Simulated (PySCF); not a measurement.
Gas-phase reaction: 2 C₂H₃Cl → CH₂Cl₂ + C₃H₄ (propyne)

Energies from PySCF, thermal terms from the rigid-rotor harmonic-oscillator model, ideal gas at 1 bar. † marks an energy on the PBE0/def2-TZVP geometry and frequencies; other levels use their own. MP2 and CCSD(T) freeze the core. 6-31G* has spherical d functions here. All species are closed-shell singlets. MP2 isn't extrapolated to the basis-set limit; its ΔH°(298 K) is 41.4 kJ in def2-SVP and 36.8 kJ in def2-TZVPP. CCSD(T) isn't extrapolated to the basis-set limit; its ΔH°(298 K) is 56.1 kJ in def2-SVP and 49.4 kJ in def2-TZVPP. The harmonic model lacks anharmonicity and excited electronic states, which grow with temperature; levels with a mode under 35 cm⁻¹ are left out.

ΔH° and ΔS° at 298 K: BLYP/def2-TZVP† 57 kJ, -10 J/K; CCSD(T)/def2-SVP† 56 kJ, -10 J/K; HF/6-31G* 47 kJ, -11 J/K; HF/def2-TZVP† 44 kJ, -10 J/K; MP2/def2-TZVPP† 37 kJ, -10 J/K.

With the heat capacities included, give log10 K (1 bar) at 800, 1000, 1200, 1400, 2500 K from BLYP/def2-TZVP†, CCSD(T)/def2-SVP†, HF/6-31G*, HF/def2-TZVP†, MP2/def2-TZVPP†.


```csv
T (K),BLYP/def2-TZVP†,CCSD(T)/def2-SVP†,HF/6-31G*,HF/def2-TZVP†,MP2/def2-TZVPP†
800,-4.2,-4.1,-3.6,-3.4,-2.9
1000,-3.4,-3.4,-3.0,-2.8,-2.4
1200,-2.9,-2.9,-2.6,-2.4,-2.1
1400,-2.6,-2.6,-2.3,-2.1,-1.8
2500,-1.6,-1.6,-1.5,-1.4,-1.2
```
